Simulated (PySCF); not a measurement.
Gas-phase reaction: 2 CS + S2 = 2 CS2

Method: PySCF energies plus ideal-gas RRHO corrections (1 bar). The comparison is the NASA 1993 polynomial table, which mixes measured and estimated data. † marks an energy on the PBE0/def2-TZVP geometry and frequencies; other levels use their own. MP2 freezes the core. 6-31G* has spherical d functions here. Open shells (unrestricted): S2 (multiplicity 3); the rest are closed-shell singlets. B3LYP is the form with VWN-RPA correlation. MP2 isn't extrapolated to the basis-set limit. The table's entry may be an old estimate for CS, S2 (not checked at source).

B3LYP/6-31G* gives ΔH°(298 K) = -507.6 kJ.

**Question.** What does MP2/def2-TZVPP† give, and where does the table lie?

**Answer.** MP2/def2-TZVPP†: -524.4 kJ. Table: -455.2 kJ.
